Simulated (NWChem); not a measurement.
```tsv
	SMILES	formula	geometry optimised at
A	[SiH3]C1OCO1	C2H6O2Si	PBE0/def2-SVP
B	O=C[Si@@H](C)O	C2H6O2Si	PBE0/def2-SVP
C	FB1C=NCO1	C2H3BFNO	PBE0/def2-SVP
D	O([SiH3])C(=O)C	C2H6O2Si	PBE0/def2-SVP
```

Task: Rank by dipole moment, lowest first, as NWChem gives it at B3LYP/def2-SVP. Flexible species stand in one conformer each, which need not be the lowest.

Result: A (0.20 D), C (0.84 D), D (1.60 D), B (2.29 D)
